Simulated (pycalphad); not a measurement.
Computed with pycalphad from the COST 507 light-alloy database (1999), at 1 atm. The data set is of 1999 and partly superseded. Amounts are mole fractions of atoms.

Q: Give the equilibrium state of Al-6.83Li-1.03Mg (at.%) at 640 K.

A: 
```
T = 640.00 K, P = 101325 Pa, N = 1 mol of atoms
G = -24691 J/mol, H = 7596 J/mol, S = 50.45 J/(mol K)  (SER reference)
chemical potentials (J/mol): Al -22351, Li -53709, Mg -41558
phase             fraction      x(Al)      x(Li)      x(Mg)
FCC_A1              0.9933     0.9240     0.0656     0.0104
ALLI                0.0067     0.5334     0.4663   0.000246
```

Q: Give the equilibrium state of Al-6.83Li-1.03Mg (at.%) at 920 K.

A: FCC_A1, fraction 0.572, with 5.9 Li, 0.49 Mg at.%; LIQUID, fraction 0.428, with 8.0 Li, 1.7 Mg at.%.

Database names, with the compositions (at.%) that they take in these runs: ALLI: Al 52 Li 47. FCC_A1 is fcc.
